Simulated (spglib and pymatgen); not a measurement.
# SiO2 structure problem

Space group I-43m (No. 217); a = b = c = 8.917 Å, α = β = γ = 90.00°

```tsv
atom	site	symmetry	x	y	z
Si	12d	-4..	0.0000	0.2500	0.5000
O	24g	..m	0.1471	0.1471	0.4845
```

Task: Which lines does a powder of this crystal give with Fe Kα radiation (λ = 1.93735 Å)?

Result: Simulated powder pattern, Fe Kα, λ = 1.93735 Å (kinematic, ideal powder, no thermal factors, no anomalous dispersion; the 30 strongest lines at most, above 1 %, up to 2θ = 90°):

```json
[
 {"2θ (°)": "17.67", "d (Å)": "6.305", "I/Imax (%)": "100", "hkl": "(110)"},
 {"2θ (°)": "25.10", "d (Å)": "4.458", "I/Imax (%)": "12", "hkl": "(200)"},
 {"2θ (°)": "30.86", "d (Å)": "3.640", "I/Imax (%)": "40", "hkl": "(211)"},
 {"2θ (°)": "35.79", "d (Å)": "3.153", "I/Imax (%)": "9.5", "hkl": "(220)"},
 {"2θ (°)": "40.18", "d (Å)": "2.820", "I/Imax (%)": "8.8", "hkl": "(310)"},
 {"2θ (°)": "44.21", "d (Å)": "2.574", "I/Imax (%)": "11", "hkl": "(222)"},
 {"2θ (°)": "51.51", "d (Å)": "2.229", "I/Imax (%)": "3.0", "hkl": "(400)"},
 {"2θ (°)": "54.89", "d (Å)": "2.102", "I/Imax (%)": "5.0", "hkl": "(330)+(411)"},
 {"2θ (°)": "61.27", "d (Å)": "1.901", "I/Imax (%)": "3.1", "hkl": "(332)"},
 {"2θ (°)": "67.27", "d (Å)": "1.749", "I/Imax (%)": "11", "hkl": "(431)+(510)"},
 {"2θ (°)": "73.03", "d (Å)": "1.628", "I/Imax (%)": "2.5", "hkl": "(521)"},
 {"2θ (°)": "75.83", "d (Å)": "1.576", "I/Imax (%)": "2.1", "hkl": "(440)"},
 {"2θ (°)": "78.61", "d (Å)": "1.529", "I/Imax (%)": "2.3", "hkl": "(433)+(530)"},
 {"2θ (°)": "81.35", "d (Å)": "1.486", "I/Imax (%)": "5.1", "hkl": "(442)+(600)"},
 {"2θ (°)": "84.08", "d (Å)": "1.447", "I/Imax (%)": "1.3", "hkl": "(532)+(611)"}
]
```

The structure is the DFT-relaxed one (GGA, GGA+U or r2SCAN) of Materials Project entry mp-1188220. By spglib and pymatgen, symprec 0.01 Å.
